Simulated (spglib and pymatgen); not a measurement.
```cif
data_Ca4Mg4Ni16
_chemical_formula_sum 'Ca4 Mg4 Ni16'
_space_group_name_H-M_alt 'F-43m'
_space_group_IT_number 216
_space_group_name_Hall 'F -4 2 3'
_cell_length_a 6.94413
_cell_length_b 6.94413
_cell_length_c 6.94413
_cell_angle_alpha 90.000
_cell_angle_beta 90.000
_cell_angle_gamma 90.000
loop_
_atom_site_label
_atom_site_type_symbol
_atom_site_symmetry_multiplicity
_atom_site_Wyckoff_symbol
_atom_site_fract_x
_atom_site_fract_y
_atom_site_fract_z
_atom_site_occupancy
Ca1 Ca 4 b 0.50000 0.50000 0.50000 1
Mg1 Mg 4 d 0.75000 0.75000 0.75000 1
Ni1 Ni 16 e 0.12406 0.12406 0.12406 1
```

**Question.** Decompose the zone-centre vibrations into irreducible representations and say which are IR or Raman active.

**Answer.** Point group -43m, 6 atoms in the primitive cell, 18 modes. Γ = A1 + E + T1 + 4T2. Acoustic: T2. IR active: 3T2. Raman active: A1 + E + 3T2. Silent: T1. (Labels as in phonopy's character tables, standard setting.)

Coordinates from mp-13434 of the Materials Project (computed, not measured). Worked out with spglib and pymatgen to 0.01 Å.
